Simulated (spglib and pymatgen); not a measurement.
## MoW2(SeS2)2: a form to analyse

```yaml
crystal:
  lattice:
    - [3.22504, 0.00000, 0.00000]
    - [-1.61252, 2.79297, 0.00000]
    - [0.00000, 0.00000, 29.46508]
  atoms:
    - { symbol: Mo, position: [0.66667, 0.33333, 0.00000] }
    - { symbol: W, position: [0.33333, 0.66667, 0.76869] }
    - { symbol: W, position: [0.33333, 0.66667, 0.23131] }
    - { symbol: Se, position: [0.33333, 0.66667, 0.05730] }
    - { symbol: Se, position: [0.33333, 0.66667, 0.94270] }
    - { symbol: S, position: [0.66667, 0.33333, 0.71624] }
    - { symbol: S, position: [0.66667, 0.33333, 0.28376] }
    - { symbol: S, position: [0.66667, 0.33333, 0.17884] }
    - { symbol: S, position: [0.66667, 0.33333, 0.82116] }
```

Task: Compute the reciprocal basis b1, b2, b3 (a_i·b_j = 2π δ_ij).

Result: rows in 1/Å:
```
1.9483  1.1248  0.0000
0.0000  2.2496  0.0000
0.0000  0.0000  0.2132
```

Zone volume 0.9346 Å⁻³.

Task: How many irreducible k-points remain of a Γ-centred 18×18×1 mesh, with time reversal?

Result: 37 of 324.

Structure: Materials Project mp-1025663, relaxed with DFT. (spglib and pymatgen; tolerance 0.01 Å.)
